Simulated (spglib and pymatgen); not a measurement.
Simulated powder pattern, Fe Kα, λ = 1.93735 Å (kinematic, ideal powder, no thermal factors, no anomalous dispersion; the 14 strongest lines at most, above 1 %, up to 2θ = 90°):

| 2θ (°) | I/Imax (%) |
|---|---|
| 14.17 | 25 |
| 15.19 | 45 |
| 19.38 | 28 |
| 20.97 | 73 |
| 27.67 | 100 |
| 28.57 | 51 |
| 28.67 | 43 |
| 31.03 | 60 |
| 32.60 | 42 |
| 40.42 | 43 |
| 40.54 | 27 |
| 42.68 | 66 |
| 46.25 | 45 |
| 64.47 | 44 |

Problem. To which candidate does the pattern belong?
A) Rb2CuCl4, I4/mmm (No. 139), a = b = 4.9475 Å, c = 16.1004 Å, α = β = γ = 90.00°
B) Rb2LuCl5, Pnma (No. 62), a = 9.2984 Å, b = 7.2432 Å, c = 14.6585 Å, α = β = γ = 90.00°
C) RbSrCl3, P4/mbm (No. 127), a = b = 7.7344 Å, c = 5.7158 Å, α = β = γ = 90.00°
D) Rb3Br2Cl, I4/mmm (No. 139), a = b = 4.8349 Å, c = 20.4659 Å, α = β = γ = 90.00°

Solution. B, Rb2LuCl5, Pnma (No. 62), a = 9.2984 Å, b = 7.2432 Å, c = 14.6585 Å, α = β = γ = 90.00°

Other candidates: RbSrCl3, DFT-relaxed, Materials Project mp-1209111; Rb2CuCl4, DFT-relaxed, Materials Project mp-974690; Rb3Br2Cl, DFT-relaxed, Materials Project mp-1219643.

Structure: Materials Project mp-1209613, relaxed with DFT. Analysis: spglib and pymatgen, 0.01 Å.
